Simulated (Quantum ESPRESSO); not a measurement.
Quantum ESPRESSO run on MoTe2 (P6_3/mmc, 6 atoms in the cell): self-consistent single point.

Level of theory: PBEsol, PSlibrary PAW (PBE) pseudopotentials (plane waves; Quantum ESPRESSO 7.5).

```
CELL_PARAMETERS angstrom
      3.51648     0.00000     0.00000
     -1.75824     3.04536     0.00000
      0.00000     0.00000    13.94604
ATOMIC_POSITIONS crystal
  Te 0.33333 0.66667 0.87900
  Te 0.66667 0.33333 0.37900
  Te 0.66667 0.33333 0.12100
  Te 0.33333 0.66667 0.62100
  Mo 0.33333 0.66667 0.25000
  Mo 0.66667 0.33333 0.75000
```

Reference input (self-consistent single point, DFT, PBE, plane waves, PSlibrary PAW (PBE) pseudopotentials): ecutwfc = 55 Ry; ecutrho = 330 Ry; occupations = smearing; smearing = fermi-dirac; degauss = 0.0036749 Ry; potentials = {Te: Te.pbe-n-kjpaw_psl.1.0.0.UPF, Mo: Mo.pbe-spn-kjpaw_psl.1.0.0.UPF}; K_POINTS = automatic 6 6 2 0 0 0; conv_thr = 1e-09 Ry. This run's input differs from it in these lines:

```diff
@@ -19,2 +19,3 @@
    degauss = 0.0036749
+   input_dft = 'pbesol'
 /
```

Output (repeated stretches shortened):

```
     Self-consistent Calculation

     iteration #  1     ecut=    55.00 Ry     beta= 0.70

     total energy              =   -2146.10131713 Ry
     estimated scf accuracy    <       1.00072393 Ry

     iteration #  2     ecut=    55.00 Ry     beta= 0.70

     total energy              =   -2145.42456215 Ry
     estimated scf accuracy    <      13.21957317 Ry

     iteration #  3     ecut=    55.00 Ry     beta= 0.70

     total energy              =   -2146.76547286 Ry
     estimated scf accuracy    <       0.14476904 Ry

   [... 11 blocks of this kind left out ...]

     iteration # 15     ecut=    55.00 Ry     beta= 0.70

     total energy              =   -2146.81205905 Ry
     estimated scf accuracy    <          2.9E-09 Ry

     iteration # 16     ecut=    55.00 Ry     beta= 0.70
     End of self-consistent calculation

     the Fermi energy is    10.3179 ev

!    total energy              =   -2146.81205905 Ry
     estimated scf accuracy    <          8.1E-10 Ry
     smearing contrib. (-TS)   =      -0.00000266 Ry
     internal energy E=F+TS    =   -2146.81205638 Ry

     convergence has been achieved in  16 iterations

     Forces acting on atoms (cartesian axes, Ry/au):

     atom    1 type  1   force =     0.00000000    0.00000000    0.00129950
     atom    2 type  1   force =     0.00000000   -0.00000000    0.00129950
     atom    3 type  1   force =     0.00000000   -0.00000000   -0.00129950
     atom    4 type  1   force =     0.00000000    0.00000000   -0.00129950
     atom    5 type  2   force =     0.00000000    0.00000000    0.00000000
     atom    6 type  2   force =    -0.00000000    0.00000000    0.00000000

     Total force =     0.002599     Total SCF correction =     0.000053

          total   stress  (Ry/bohr**3)                   (kbar)     P=       -5.73
  -0.00005961   0.00000000   0.00000000           -8.77        0.00        0.00
   0.00000000  -0.00005961   0.00000000            0.00       -8.77        0.00
   0.00000000   0.00000000   0.00000228            0.00        0.00        0.34

   JOB DONE.
```

The run converged in 16 iterations. Against the reference run the pressure goes from 3.35 to -0.57 GPa, the largest force goes from 0.287 to 0.033 eV/Å and the gap on the mesh goes from 0.801 to 0.778 eV.

The starting cell has typed, rounded lattice constants, without a prior relaxation at this level. Its lattice was rescaled by a random factor within 2.5 % of one. Spin-orbit coupling is off.

Cost on one core of a shared machine: roughly 3 min.
